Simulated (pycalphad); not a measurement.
Effect of Al content in Sn-Al

All values are pycalphad results on the COST 507 light-alloy database (1999) (1 atm), not direct measurements. These are 1990s assessments: newer ones move some temperatures and phases. Amounts are mole fractions of atoms.

Problem. One of these alloys has its liquidus at 463 °C, its solidus at 229 °C, and holds BCT_A5 0.80, FCC_A1 0.20 at 102 °C. Which?
A) Sn-24.78Al (wt.%)
B) Sn-45.94Al (wt.%)
C) Sn-5.291Al (wt.%)

Solution. C, Sn-5.291Al (wt.%). The others: Sn-24.78Al (wt.%), liquidus 583, solidus 229; Sn-45.94Al (wt.%), liquidus 596, solidus 229

FCC_A1 is fcc; BCT_A5 is bct (Sn).
